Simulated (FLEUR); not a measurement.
**Converging the k-point mesh: BaS (Fm-3m, 2 atoms in the cell)**

```
BaS
1.0
    0.00000     3.20458     3.20458
    3.20458     0.00000     3.20458
    3.20458     3.20458     0.00000
Ba S
1 1
Direct
  0.00000   0.00000   0.00000
  0.50000   0.50000   0.50000
```

Computed with PBEsol, all-electron FLAPW (FLEUR), scalar-relativistic valence.

Base settings: Kmax = 3.8 1/bohr; GmaxXC = 15.2 1/bohr; xcFunctional = PBEs; jspins = 1; l_soc = F; mode = hist; fermiSmearingEnergy = 0.00073499 Htr; mesh (inpgen div1-3) = 3 3 3; inpgen gamma flag = false; Gmax = 15.2 1/bohr.

Moved along: kpt_gamma.

Only quantities that move along the ladder and can be compared are tabulated.

Core times come from one kind of shared machine, to one figure; runs under 30 s give none.

The starting cell has typed, rounded lattice constants, without a prior relaxation at this level. Its lattice was rescaled by up to half a per cent. Values depend on the basis (sphere radii, cutoffs, local orbitals), which need not be converged.

Steps (kpt_div): 2 2 2; 3 3 3; 4 4 4; 5 5 5; 6 6 6; 7 7 7; 8 8 8; 9 9 9; 10 10 10; 12 12 12; 13 13 13; 16 16 16; 19 19 19.

Task: What is the coarsest kpt_div that holds the free energy within 5 meV/atom of the last step, with all finer ones?

Result: 4 4 4, at about 0.09 of the last step's time; the step before is off by 15 meV/atom.

```tsv
kpt_div	free energy less the last step's (meV/atom)	gap on the mesh (eV)	core time / last (rough)
2 2 2	139.72	1.948	–
3 3 3	15.33	2.385	0.08
4 4 4	2.37	2.093	0.09
5 5 5	0.43	2.210	0.1
6 6 6	0.09	2.097	0.1
7 7 7	0.02	2.156	0.1
8 8 8	0.00	2.098	0.2
9 9 9	0.00	2.133	0.2
10 10 10	0.00	2.098	0.2
12 12 12	0.00	2.098	0.5
13 13 13	0.00	2.115	0.5
16 16 16	0.00	2.098	0.6
19 19 19	0.00	2.106	1
```

The gap on the mesh jumps up and down from mesh to mesh; it is no smooth measure of convergence.
